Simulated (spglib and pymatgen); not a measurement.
Pr6CdFe13 structure problem

An unreduced description of a crystal follows.

```xyz
40
Lattice="-4.0587 4.0587 11.8122 8.1175 -8.1175 0.0000 0.0000 8.1175 0.0000" Properties=species:S:1:pos:R:3 pbc="T T T"
Cd     2.3764     0.7770     2.7886
Cd     6.4351    -3.2817     2.7886
Fe    -2.2206     6.5488     8.6947
Fe     4.9849     2.2273     7.3209
Fe     1.8381    -0.9360     8.6947
Fe     5.5165    -0.1416     6.4901
Fe     4.7221    -3.8200     8.6947
Fe    -3.1326    10.3447    10.0684
Fe     1.4577     5.7544     6.4901
Fe     4.0894     0.2387     8.6947
Fe     3.8267    -1.8315     7.3209
Fe     0.9261     3.3855    10.0684
Fe     3.2950     3.9171    10.8993
Fe     3.2950     3.9171     6.4901
Fe    -1.6823     8.8945     8.6947
Fe     0.9261     3.3855     7.3209
Fe    -1.1441     3.1227     8.6947
Fe     0.0307     5.3740     8.6947
Fe    -0.2321     7.4442     7.3209
Fe    -0.7637     1.6957     6.4901
Fe     1.4577     5.7544    10.8993
Fe    -2.6010     7.9758    10.8993
Fe     3.8267    -1.8315    10.0684
Fe     0.6634     1.3153     8.6947
Fe    -0.2321     7.4442    10.0684
Fe    -0.7637     1.6957    10.8993
Fe     2.3764     4.8357     8.6947
Fe     2.9147     2.4900     8.6947
Pr     5.1133     2.0989     4.3348
Pr     5.1133    -0.5448     1.2424
Pr     1.0545     6.1576     1.2424
Pr     2.3764     0.7770    11.1686
Pr     2.3764     0.7770     6.2208
Pr     3.6982    -1.9599     4.3348
Pr     1.0545     3.5139     4.3348
Pr    -1.6823     4.8357    11.1686
Pr    -0.3605     7.5726     4.3348
Pr    -1.6823     4.8357     6.2208
Pr     3.6982     3.5139     1.2424
Pr    -0.3605     2.0989     1.2424
```

### Question
Find the space group, the conventional cell and the occupied Wyckoff positions.

### Answer
Tetragonal, point group 4/mmm, Pearson symbol tI80; the primitive cell holds 40 atoms. Sites, in one of the equivalent choices of origin:

Space group I4/mcm (No. 140); a = b = 8.1175 Å, c = 23.6243 Å, α = β = γ = 90.00°

```tsv
atom	site	symmetry	x	y	z
Pr	16l	..m	0.3372	0.1628	0.1845
Pr	8f	4..	0.0000	0.0000	0.1047
Cd	4a	422	0.0000	0.0000	0.2500
Fe	16l	..m	0.3213	0.1787	0.0581
Fe	16k	m..	0.0663	0.2110	0.0000
Fe	16l	..m	0.1132	0.3868	0.0933
Fe	4d	m.mm	0.0000	0.5000	0.0000
```

Coordinates from mp-1202860 of the Materials Project (computed, not measured). Worked out with spglib and pymatgen to 0.01 Å.
